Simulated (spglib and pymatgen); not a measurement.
An unreduced description of a crystal follows.

```yaml
crystal:
  lattice:
    - [-2.94715, -2.44302, 0.36781]
    - [0.70464, 4.84809, -2.36181]
    - [3.98384, 0.70043, -3.63553]
  atoms:
    - { symbol: Hg, position: [0.03338, 0.27609, 0.36699] }
    - { symbol: Pr, position: [0.53338, 0.77609, 0.86699] }
```

**Question.** Reduce this cell to its standard setting and name the space group.

**Answer.** Cubic, point group m-3m, Pearson symbol cP2, CsCl type structure; the primitive cell holds 2 atoms. Sites, in one of the equivalent choices of origin:

Space group Pm-3m (No. 221); a = b = c = 3.846 Å, α = β = γ = 90.00°

```
atom  site  symmetry       x       y       z
----  ----  --------  ------  ------  ------
Pr      1b      m-3m  0.5000  0.5000  0.5000
Hg      1a      m-3m  0.0000  0.0000  0.0000
```

Coordinates from mp-11469 of the Materials Project (computed, not measured). Analysis: spglib and pymatgen, 0.01 Å.
